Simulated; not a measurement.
# Gap against volume in SrTiO3/SrZrO3 superlattice along [001] (80 atoms)

The cell holds 80 atoms: 16 Sr, 4 Ti, 48 O and 12 Zr. Cell: a = 8.130 Å, b = 8.132 Å, c = 16.920 Å, α = 89.4°, β = 89.4°, γ = 90.0°. It derives from SrTiO3 and SrZrO3. The starting structure: Cubic perovskite lattice with in-plane constant 4.1 Å; 1 period of SrTiO3 and 3 of SrZrO3 along [001], 2 x 2 in-plane cells; the two parts stretched along z by 0.9207 and 1.0; every coordinate displaced by a Gaussian of 0.03 Å. Regions: SrTiO3, 20 atoms (4 Sr, 4 Ti and 12 O); SrZrO3, 60 atoms (12 Sr, 12 Zr and 36 O).

Calculated with an electronic-structure code: Kohn-Sham DFT, PBE, PAW (set soft_1), plane waves; cutoff 420 eV, Γ point, fermi-dirac smearing of 0.05 eV. The relaxed cell was scaled evenly and the atoms were relaxed at each volume. The gap is that between the highest filled and the lowest empty Kohn-Sham level on the run's k-points.

| volume (Å³/atom) | gap (eV) |
| --- | --- |
| 12.583 | 3.162 |
| 13.142 | 3.217 |
| 13.562 | ? |
| 13.981 | 3.300 |
| 14.401 | 3.311 |
| 14.820 | 3.337 |

**Question.** Fit a straight line in ln V to the rows given and interpolate to the withheld row.

**Working.**

A volume deformation potential makes the spacing linear in u = ln(V/V0), with V0 = 13.981 Å³ the relaxed volume; v is the spacing.

```
u = ln(V/V0)  v (eV)
   -0.105361  3.1624
  -0.0618760  3.2171
           0  3.3004
   0.0295591  3.3112
   0.0582681  3.3374
```

With n = 5: mean u = -0.0158820, mean v = 3.2657, Σ(u − ū)² = 0.017937, Σ(u − ū)(v − v̄) = 0.019414. Slope b = 0.019414 / 0.017937 = 1.0823; intercept a = v̄ − b ū = 3.2829.

At the withheld volume u = -0.03046, and v = a + b u.

Prediction at 13.562: 3.250 eV. The run gave 3.245 eV, so the fit is high by 0.0051 eV (0.16 % of the value).

The slope, +1.08 eV, says that the spacing widens on expansion. Among the rows given, the largest miss of the fit is at 13.981, by 0.018 eV (10 % of the range of the table).

Limits: The table spans 16 % in volume, wide for a linear law. Semilocal functionals tend to put gaps under measured ones. Only the Γ point is sampled. The mesh needn't hold the band edges.

Wall times in the study that this comes from, which may hold more runs than are used here (PBE, Sr4Zr3TiO12, 80 atoms, k-mesh 1×1×1, cutoff 420 eV), all on 4 threads of Intel Xeon Platinum 8375C at 2.90GHz (Ice Lake), shared host:

| run | runs | wall time |
| --- | --- | --- |
| SCF and DOS | 1 | 13 s |
| relaxation of atoms | 5 | 38 to 78 s each |

[Logs are printed without paths, hosts, clocks, repeated set-up lines and the standing remarks that a program may print on its own settings, such as how far it seeks lower states.]

[Hosts, paths, dates, database ids (printed as entryN), source tags and the programs' standing remarks are cut or masked in the printed files.]
